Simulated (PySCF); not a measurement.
C₄H₆ClF, SMILES [C@@H](C)(F)C(=C)Cl.

Geometry optimised at ωB97X-D3(BJ)/def2-SVP. The structure was generated by enumeration; whether it is a known compound was not checked. Other conformers were not sampled.

All values below come from ωB97X-D3(BJ)/def2-SVP (PySCF).

Frequencies are harmonic and unscaled.

Q: Give all harmonic wavenumbers and intensities. (The exact figures need the calculation; the answer reports its results.)

A: 
| mode | ν (cm⁻¹) | IR (km/mol) | moving atoms (share of kinetic energy) |
|---|---|---|---|
| 1 | 80 | 2.8 | C 44 %, F 23 %, H 19 %, Cl 14 % |
| 2 | 225 | 2.0 | C 46 %, H 25 %, Cl 21 % |
| 3 | 232 | 1.9 | H 83 %, C 10 % |
| 4 | 296 | 1.1 | C 53 %, H 27 %, F 12 % |
| 5 | 348 | 0.7 | F 37 %, C 35 %, H 16 %, Cl 12 % |
| 6 | 421 | 5.8 | C 39 %, H 27 %, F 24 %, Cl 10 % |
| 7 | 464 | 1.6 | F 29 %, C 28 %, Cl 27 %, H 16 % |
| 8 | 595 | 9.1 | C 75 %, H 20 % |
| 9 | 727 | 8.8 | H 67 %, C 27 % |
| 10 | 756 | 16.6 | H 56 %, C 35 % |
| 11 | 861 | 9.3 | H 48 %, C 44 % |
| 12 | 944 | 39.8 | H 73 %, C 27 % |
| 13 | 949 | 11.4 | H 53 %, C 32 %, F 15 % |
| 14 | 1075 | 12.4 | H 59 %, C 39 % |
| 15 | 1132 | 56.6 | C 57 %, H 37 % |
| 16 | 1148 | 56.0 | C 59 %, H 30 %, F 10 % |
| 17 | 1207 | 0.9 | C 48 %, H 45 % |
| 18 | 1359 | 3.8 | H 75 %, C 24 % |
| 19 | 1377 | 1.2 | H 79 %, C 21 % |
| 20 | 1407 | 15.7 | H 74 %, C 25 % |
| 21 | 1412 | 31.9 | H 64 %, C 36 % |
| 22 | 1470 | 6.2 | H 95 % |
| 23 | 1480 | 2.7 | H 92 %, C 8 % |
| 24 | 1764 | 37.1 | C 93 % |
| 25 | 3083 | 9.2 | H 97 % |
| 26 | 3087 | 18.9 | H 92 % |
| 27 | 3185 | 10.5 | H 90 %, C 10 % |
| 28 | 3197 | 5.0 | H 90 %, C 10 % |
| 29 | 3199 | 1.3 | H 94 % |
| 30 | 3310 | 0.6 | H 89 %, C 11 % |
